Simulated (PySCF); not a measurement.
Gas-phase reaction: 6 InI + O₃ = 3 In₂O + 3 I₂

Method: PySCF energies (xtb for GFN2) plus ideal-gas RRHO corrections (1 bar). † marks an energy on the PBE0/def2-TZVP geometry and frequencies; other levels use their own. MP2 and CCSD(T) freeze the core. All species are closed-shell singlets. I, In: scalar-relativistic def2 core potential, no spin-orbit coupling. MP2 isn't extrapolated to the basis-set limit; its ΔH°(298 K) is -111.2 kJ in def2-SVP and -177.4 kJ in def2-TZVPP. CCSD(T) isn't extrapolated to the basis-set limit; its ΔH°(298 K) is -103.6 kJ in def2-SVP and -184.3 kJ in def2-TZVPP. The harmonic model lacks anharmonicity and excited electronic states, which grow with temperature; levels with a mode under 35 cm⁻¹ are left out. Strong static correlation: O₃. Soft modes under 120 cm⁻¹ make the harmonic entropy rough for In₂O. Warning, large T1 diagnostic: O₃ (CCSD(T)/def2-SVP†).

ΔH° and ΔS° at 298 K: CCSD(T)/def2-SVP† -104 kJ, -148 J/K; GFN2-xTB -149 kJ, -164 J/K; HF/def2-TZVP† -176 kJ, -148 J/K; M06-2X/def2-TZVP† -183 kJ, -148 J/K; MP2/def2-SVP† -111 kJ, -148 J/K.

### Question
With the heat capacities included, give log10 K (1 bar) at 600, 1000, 1200, 1400, 2000 K from CCSD(T)/def2-SVP†, GFN2-xTB, HF/def2-TZVP†, M06-2X/def2-TZVP†, MP2/def2-SVP†.

### Answer
```tsv
T (K)	CCSD(T)/def2-SVP†	GFN2-xTB	HF/def2-TZVP†	M06-2X/def2-TZVP†	MP2/def2-SVP†
600	1.5	4.7	7.8	8.4	2.2
1000	-1.7	-0.1	2.0	2.4	-1.3
1200	-2.5	-1.3	0.6	0.9	-2.2
1400	-3.0	-2.0	-0.3	-0.1	-2.7
2000	-3.9	-3.4	-2.0	-1.8	-3.7
```
